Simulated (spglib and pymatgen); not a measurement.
Film: CeAlGe, I4₁md (No. 109), a = b = 4.2701 Å, c = 14.8661 Å, α = β = γ = 90.00°.

Substrate: TiO2, P4₂/mnm (No. 136), a = b = 4.5998 Å, c = 2.9592 Å, α = β = γ = 90.00°; face (110).

Find a small coincidence cell for low-index faces of CeAlGe on TiO2 (110), and its misfit.

This is not unique; one that fits is lattice matching after Zur and McGill, cells up to 250 Å², about 3 % in length and 1 % in angle, strain as put on the film; geometry alone, chemistry at the interface ignored.

```csv
film face,film meshes,substrate meshes,area (Å²),side 1 (Å),side 2 (Å),angle (°),strain 1 (%),strain 2 (%)
(001),11,10,192.5,5.92,32.66,84.8,-2.0,-2.1
(100),3,10,192.5,13.01,14.80,90.0,+1.6,-0.5
(110),5,12,231.0,11.84,19.52,90.0,+1.0,+1.9
(101),none,–,–,–,–,–,–,–
```

TiO2: Coordinates from mp-2657 of the Materials Project (computed, not measured).

Coordinates from mp-1206928 of the Materials Project (computed, not measured). By spglib and pymatgen, symprec 0.01 Å.
